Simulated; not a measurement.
Spin states of Al(Me)2(NH3), started from a rough xTB geometry. Each multiplicity (2, 4) was relaxed separately from this start (or a copy with other small noise):

```xyz
13

Al     0.6461     0.1263     0.8392
C      1.3828     1.0030    -0.8397
H      2.2885     0.5156    -1.2507
H      1.6688     2.0589    -0.6877
H      0.6368     1.0531    -1.6761
C     -1.3110     0.5524     1.3789
H     -1.9198    -0.3582     1.4899
H     -1.7862     1.1317     0.5684
H     -1.3347     1.1680     2.2749
N      0.0036    -1.6487    -0.3262
H     -0.6457    -1.2302    -1.0246
H     -0.4205    -2.3639     0.1792
H      0.7912    -2.0079    -0.9255
```

Charge 0. Energies are electronic, without zero-point terms. Only these multiplicities were tried. The multiplicity alone is fixed; the spatial state is the one that the search reached.

Results with PBE0/def2-TZVP (unrestricted):

```tsv
state	ΔE (kcal/mol)	<S²>	point group	bonding	Hessian
doublet	0.0	0.75	Cs	same bonds, pyramidal, angles summing to 315°	minimum
quartet	101.6	3.76	C1	complex of C2H6Al + H3N (closest contact H···N 2.5 Å), N.[CH3][Al][CH3]	minimum of the loosely bound pieces
```

- doublet: distances Al1–C2 1.987 Å, Al1–C6 1.987 Å, Al1–N10 2.094 Å; angles at Al1 99, 99, 117°.
- quartet: distances Al1–C2 2.198 Å, Al1–C6 2.111 Å; angles at Al1 86°.

quartet: Which piece holds the spin is not read from the run.
quartet: Distances between the pieces and their soft modes are only loosely converged.
